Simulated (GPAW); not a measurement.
**Energy mapping worked by hand: 1 ML Fe on Ag(001), 1 substrate layers**

Can a spin model with one coupling foretell the energy of a further order of 1 ML Fe on Ag(001), 1 substrate layers?

Program: GPAW 26.7.0. Level of theory: PBE; plane waves with GPAW's PAW setups, scalar-relativistic. Results are calculated unless marked as measured.

## (1) The structure

The cell holds 2 atoms: 1 Ag and 1 Fe. Cell: a = 2.889 Å, b = 2.889 Å, c = 15.772 Å, α = 90.0°, β = 90.0°, γ = 90.0°. pseudomorphic film on the substrate's lattice, hard-sphere layer spacings, unrelaxed, 14 A of vacuum. Vacuum lies along c.

As a file:

```
Ag Fe
1.0
     2.88889    0.00000    0.00000
     0.00000    2.88889    0.00000
     0.00000    0.00000   15.77234
Ag Fe
1 1
Cartesian
  0.0000 0.0000 7.0000
  1.4444 1.4444 8.7723
```

## (2) The parallel order

All energies count from this run.

Input file order1.py:

```python
import json
import numpy as np
from ase import Atoms
from ase.parallel import paropen, parprint
from gpaw import GPAW

atoms = Atoms(['Ag', 'Fe'],
    cell=[[2.888885, 0.0, 0.0],
         [0.0, 2.888885, 0.0],
         [0.0, 0.0, 15.772338]],
    scaled_positions=[[0.0, 0.0, 0.443815],
         [0.5, 0.5, 0.556185]],
    pbc=True,
    magmoms=[0.0, 2.8])
atoms.calc = GPAW(mode={'name': 'pw', 'ecut': 550},
    xc='PBE',
    kpts={'size': (10, 10, 1), 'gamma': True},
    occupations={'name': 'fermi-dirac', 'width': 0.1},
    convergence={'density': 1e-05, 'energy': 1e-05},
    maxiter=200,
    symmetry={'tolerance': 1e-4},
    txt='order1.txt')
e = atoms.get_potential_energy(force_consistent=True)
res = {'free_energy': e, 'energy_sigma0': atoms.get_potential_energy(), 'fermi_energy': atoms.calc.get_fermi_level()}
res['moments'] = atoms.get_magnetic_moments().tolist()
res['total'] = atoms.get_magnetic_moment()
parprint('site moments (muB):', np.round(res['moments'], 3))
parprint(f"total moment: {res['total']:.3f} muB")
parprint(f'free energy: {e:.6f} eV')
atoms.calc.write('order1.gpw')
n = atoms.calc.get_pseudo_density()
up, down = (atoms.calc.get_pseudo_density(spin=i) for i in (0, 1))
np.savez('grids.npz', density=n, spin=up - down)
with paropen('results.json', 'w') as f:
    json.dump(res, f)
```

Command:

```bash
> OMP_NUM_THREADS=1 python3 order1.py > order1.log
```

Log:

```text
site moments (muB): [0.017 2.968]
total moment: 3.100 muB
free energy: -9.627771 eV

--- order1.txt ---
Input parameters:
  mode=PW(ecut=550),
  convergence={'density': 1e-05, 'energy': 1e-05},
  kpts=MonkhorstPack(size=(10, 10, 1), gamma=True),
  maxiter=200,
  occupations=Occupations(name='fermi-dirac', width=0.1),
  symmetry=Symmetry(tolerance=0.0001),
  xc=XC(name='PBE')

Diagonalizing LCAO Hamiltonian
[...]
|          7 |        -5.216 |     1.000 |        -5.078 |     1.000 |
|          8 |        -4.671 |     1.000 |        -4.589 |     1.000 |
[...]
|         17 |         3.020 |     0.000 |         3.130 |     0.000 |
|         18 |         5.044 |     0.000 |         5.108 |     0.000 |
|         19 |         5.933 |     0.000 |         6.076 |     0.000 |
|         20 |         9.126 |     0.000 |         9.211 |     0.000 |

No gap
No difference between direct/indirect transitions


[key lines of the parts left out:]
Free energy:      -9.627771
Converged in 17 steps
dipole moment: (-9.042564, -9.042564, 0.003548)  # |e|*Ang
Fermi level: -1.211
```

Elapsed: 25 s, on 1 MPI rank of AMD EPYC 9B45 (Zen 5), shared host; peak memory 0.26 GiB.

Spin moment in the augmentation sphere by atom:

| atom | spin moment in the augmentation sphere (μB) |
| --- | --- |
| Ag1 | 0.02 |
| Fe2 | 2.97 |

Numbers from this step:

```
magnetization : 3.100 μB
final state   : ferromagnetic
```

After 17 cycles the largest moment stands at 2.97 μB.

## (3) The orders used for the fit

The other orders were run with the same settings, on meshes that hold the same points. Free energies (smearing 0.1 eV, its entropy term included) are divided by the number of Fe atoms; q is in fractions of the reciprocal vectors of the first run's cell.

| order | atoms | mesh | free energy (eV) | eV per Fe | largest moment (μB) |
| --- | --- | --- | --- | --- | --- |
| F + | 2 | 10×10×1 | -9.6278 | -9.6278 | 2.97 |
| AF q=(0,1/2,0) +- | 4 | 10×5×1 | -19.0120 | -9.5060 | 2.98 |

## (4) Counting neighbours

With E = −Σ J e_i·e_j over ordered pairs of unit vectors, turning a neighbour from parallel to opposed costs 2J a Fe atom. So an order lies 2 Σ n J over the parallel one, n being the opposed neighbours in each shell.

| shell | distance (Å) | neighbours | opposed in AF q=(0,1/2,0) +- | opposed in AF q=(1/2,1/2,0) +- |
| --- | --- | --- | --- | --- |
| J1 | 2.89 | 4 | 2 | 4 |
| J2 | 4.09 | 4 | 4 | 0 |

Only J1 is kept.

## (5) Solving

```
2 × 2 × J1 = +121.79 meV    (AF q=(0,1/2,0) +-)
J1 = +30.45 meV
```

## (6) The test

The couplings now give the orders that were left out:

```
2 × 4 × (+30.45) = +243.60 meV    (AF q=(1/2,1/2,0) +-)
```

The runs themselves:

| order | atoms | mesh | free energy (eV) | eV per Fe | largest moment (μB) | over the parallel order (meV) | foretold (meV) |
| --- | --- | --- | --- | --- | --- | --- | --- |
| AF q=(1/2,1/2,0) +- | 4 | 5×10×1 | -18.9315 | -9.4657 | 2.97 | +162.04 | +243.60 |

## (7) One more shell

The miss asks for the next shell, which takes one more order into the fit and leaves none for a test.

```
2 × 2 × J1 + 2 × 4 × J2 = +121.79 meV    (AF q=(0,1/2,0) +-)
2 × 4 × J1 = +162.04 meV    (AF q=(1/2,1/2,0) +-)
J1 = +20.26 meV
J2 = +5.10 meV
```

## (8) Summary of results

```yaml
j1_fe_fe_at_2p89_a: 30.4 meV
largest_miss_on_the_orders_left_out: 82 meV
j1_with_2_shells: 20.3 meV
j2_with_2_shells: 5.1 meV
```

**Reading.** The model misses the order left out by 82 meV, 50 % of the span of the orders, so it fails: these couplings alone don't describe the crystal. With the next shell added the couplings are J1 = +20.26 and J2 = +5.10 meV, untested. The first dropped shell that the test feels is J2 at 4.09 Å. The site moments spread by 0.51 % over the orders. In a metal couplings reach far, and the mesh was not tested. The couplings are effective ones: further shells with opposed neighbours are folded into them or show in the miss. No mean-field temperature is given: it needs a model that holds, an unfrustrated order and couplings in all three dimensions.

[Logs and program files are shortened in this print: banners, set-up blocks, solver, clock and traceback lines can be left out without a mark of their own.]

[Logs are printed without paths, hosts, clocks, repeated set-up lines and the standing remarks that a program may print on its own settings, such as how far it seeks lower states.]

[Hosts, paths, dates, database ids (printed as entryN), source tags and the programs' standing remarks are cut or masked in the printed files.]

[Where a cell is said to come from a database of computed structures, the database is the Materials Project.]
